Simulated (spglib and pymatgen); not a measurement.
## CoNiP: a form to analyse

An unreduced description of a crystal follows.

```xyz
9
Lattice="-2.8736 4.9771 0.0000 -5.7471 0.0000 0.0000 5.7471 0.0000 3.3140" Properties=species:S:1:pos:R:3 pbc="T T T"
Co    -0.0955     1.3011     3.0211
Co     3.3968     2.6029     3.0211
Co    -0.0955     3.9046     3.0211
Ni    -4.3238     2.6029     1.3641
Ni    -1.9824     0.6366     1.3641
Ni    -1.9824     4.5691     1.3641
P     -0.8471     2.6029     1.3641
P      2.0264     0.9438     3.0211
P      2.0265     4.2619     3.0211
```

Q: Reduce this cell to its standard setting and name the space group.

A: Hexagonal, point group -6m2, Pearson symbol hP9; the primitive cell holds 9 atoms. Sites, in one of the equivalent choices of origin:

Space group P-62m (No. 189); a = b = 5.747 Å, c = 3.314 Å, α = β = 90.00°, γ = 120.00°

```
atom  site  symmetry       x       y       z
----  ----  --------  ------  ------  ------
Co      3f       m2m  0.2616  0.2616  0.0000
Ni      3g       m2m  0.6049  0.6049  0.5000
P       2c      -6..  0.3333  0.6667  0.0000
P       1b      -62m  0.0000  0.0000  0.5000
```

The structure is the DFT-relaxed one (GGA, GGA+U or r2SCAN) of Materials Project entry mp-1226037. Analysis: spglib and pymatgen, 0.01 Å.
